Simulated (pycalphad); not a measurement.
An equivalent pycalphad script:

```python
from pycalphad import Database, equilibrium, calculate, variables as v
import numpy as np
db = Database('COST507.tdb')
comps = ['CU', 'NI', 'VA']
phases = ['FCC_A1', 'LIQUID']
eq = equilibrium(db, comps, phases, {v.X('NI'): 0.1477, v.T: np.arange(1950, 499, -75), v.P: 101325, v.N: 1}, output=['HM', 'SM'])
```

CALPHAD calculation (pycalphad, COST 507 light-alloy database (1999)), 1 atm. The database dates from 1999; later assessments differ in places, in temperatures and in the compounds included. Amounts are mole fractions of atoms. Diffusion is slow at the low end, where real alloys seldom reach equilibrium.

Results at three of the temperatures:

```
T = 1725.00 K, P = 101325 Pa, N = 1 mol of atoms
G = -107289 J/mol, H = 57018 J/mol, S = 95.25 J/(mol K)  (SER reference)
chemical potentials (J/mol): Cu -105528, Ni -117450
phase             fraction      x(Cu)      x(Ni)
LIQUID              1.0000     0.8523     0.1477
```

```
T = 1350.00 K, P = 101325 Pa, N = 1 mol of atoms
G = -73774 J/mol, H = 30548 J/mol, S = 77.28 J/(mol K)  (SER reference)
chemical potentials (J/mol): Cu -72283, Ni -82378
phase             fraction      x(Cu)      x(Ni)
FCC_A1              1.0000     0.8523     0.1477
```

```
T = 1275.00 K, P = 101325 Pa, N = 1 mol of atoms
G = -68043 J/mol, H = 28265 J/mol, S = 75.54 J/(mol K)  (SER reference)
chemical potentials (J/mol): Cu -66712, Ni -75725
phase             fraction      x(Cu)      x(Ni)
FCC_A1              1.0000     0.8523     0.1477
```

Changes of the phase set, refined by bisection:

```tsv
T (°C)	phases above	phases below
1168.1	liquid	fcc + liquid
1140.9	fcc + liquid	fcc
```

FCC_A1 is fcc.
